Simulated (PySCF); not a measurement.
Gas-phase reaction: 4 CH3SiH3 + C4H8 (isobutene) ⇌ 4 (CH3)2SiH2

Method: PySCF energies (xtb for GFN2) plus ideal-gas RRHO corrections (1 bar). † marks an energy on the PBE0/def2-TZVP geometry and frequencies; other levels use their own. MP2 freezes the core. 6-31G* has spherical d functions here. All species are closed-shell singlets. MP2 isn't extrapolated to the basis-set limit.

```csv
level,"ΔH°(298 K), kJ"
GFN2-xTB,2
HF/6-31G*,___
HF/def2-TZVP†,-182
MP2/def2-TZVPP†,___
PBE/def2-SVP,-202
PBE0/def2-TZVP,___
LDA/def2-TZVP†,-247
ωB97X-V/def2-TZVP†,___
```

Q: Complete the blanks.

A: 
- HF/6-31G*, ΔH°(298 K), kJ: -183
- MP2/def2-TZVPP†, ΔH°(298 K), kJ: -234
- PBE0/def2-TZVP, ΔH°(298 K), kJ: -231
- ωB97X-V/def2-TZVP†, ΔH°(298 K), kJ: -229
